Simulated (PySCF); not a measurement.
Gas-phase reaction: 2 TiCl₄.H₂O + Ti(OH)₄ + TiO₂ → 4 TiCl₂(OH)₂

Computed with PySCF (xtb for GFN2) and rigid-rotor harmonic-oscillator thermochemistry at 1 bar. † marks an energy on the PBE0/def2-TZVP geometry and frequencies; other levels use their own. MP2 and CCSD(T) freeze the core. 6-31G* has spherical d functions here. All species are closed-shell singlets. Adducts (TiCl₄.H₂O) have no counterpoise correction, and HF, PBE, BLYP, B3LYP and PBE0 lack dispersion. TiCl₄.H₂O, Ti(OH)₄, TiCl₂(OH)₂: computed as isolated molecules; such fragments, hydroxides, amides, oligomers or adducts are transient or little studied in the gas. MP2 isn't extrapolated to the basis-set limit. CCSD(T) isn't extrapolated to the basis-set limit. Warning, large T1 diagnostic: Ti(OH)₄, TiCl₂(OH)₂, TiCl₄.H₂O, TiO₂ (CCSD(T)/def2-SVP†). Warning, point group unlike the PBE0 one: TiCl₂(OH)₂ (GFN2-xTB).

| level | ΔH°(298 K), kJ |
|---|---|
| CCSD(T)/def2-SVP† | [?] |
| GFN2-xTB | [?] |
| HF/6-31G* | -668 |
| MP2/def2-SVP† | [?] |
| PBE/def2-SVP | -486 |
| PBE0/def2-SVP† | -524 |
| PBE0/def2-TZVP | -528 |
| ωB97X-V/def2-TZVP† | [?] |

Q: Complete the blanks.

A: 
- CCSD(T)/def2-SVP†, ΔH°(298 K), kJ: -485
- GFN2-xTB, ΔH°(298 K), kJ: -693
- MP2/def2-SVP†, ΔH°(298 K), kJ: -410
- ωB97X-V/def2-TZVP†, ΔH°(298 K), kJ: -538
